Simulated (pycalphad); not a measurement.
An equivalent pycalphad script:

```python
from pycalphad import Database, equilibrium, calculate, variables as v
import numpy as np
db = Database('COST507.tdb')
comps = ['AL', 'CR', 'VA']
phases = ['AL11CR2', 'AL13CR2', 'AL4CR', 'AL8CR5_H', 'AL8CR5_L', 'AL9CR4_H', 'AL9CR4_L', 'ALCR2', 'BCC_A2', 'FCC_A1', 'LIQUID']
eq = equilibrium(db, comps, phases, {v.X('CR'): 0.0235, v.T: np.arange(1850, 499, -50), v.P: 101325, v.N: 1}, output=['HM', 'SM'])
```

All values are pycalphad results on the COST 507 light-alloy database (1999) (1 atm), not direct measurements. The data set is of 1999 and partly superseded. Phase fractions are per mole of atoms. Diffusion is slow at the low end, where real alloys seldom reach equilibrium.

Results at three of the temperatures:

```
T = 1350.00 K, P = 101325 Pa, N = 1 mol of atoms
G = -71858 J/mol, H = 41479 J/mol, S = 83.95 J/(mol K)  (SER reference)
chemical potentials (J/mol): Al -70495, Cr -128484
phase             fraction      x(Al)      x(Cr)
LIQUID              1.0000     0.9765     0.0235
```

```
T = 1100.00 K, P = 101325 Pa, N = 1 mol of atoms
G = -51662 J/mol, H = 32867 J/mol, S = 76.84 J/(mol K)  (SER reference)
chemical potentials (J/mol): Al -50390, Cr -104514
phase             fraction      x(Al)      x(Cr)
LIQUID              0.9678     0.9808     0.0192
AL11CR2             0.0322     0.8462     0.1538
```

```
T = 750.00 K, P = 101325 Pa, N = 1 mol of atoms
G = -29242 J/mol, H = 10270 J/mol, S = 52.68 J/(mol K)  (SER reference)
chemical potentials (J/mol): Al -27477, Cr -102566
phase             fraction      x(Al)      x(Cr)
FCC_A1              0.8284     0.9993   0.000745
AL13CR2             0.1716     0.8667     0.1333
```

Changes of the phase set, refined by bisection:

| T (K) | phases above | phases below |
|---|---|---|
| 1117.6 | liquid | AL11CR2 + liquid |
| 1043 ± 1 | AL11CR2 + liquid | AL13CR2 + liquid |
| 934.8 | AL13CR2 + liquid | AL13CR2 + fcc |

Database names, with the compositions (at.%) that they take in these runs: AL11CR2: Al 85 Cr 15; AL13CR2: Al 87 Cr 13. FCC_A1 is fcc.
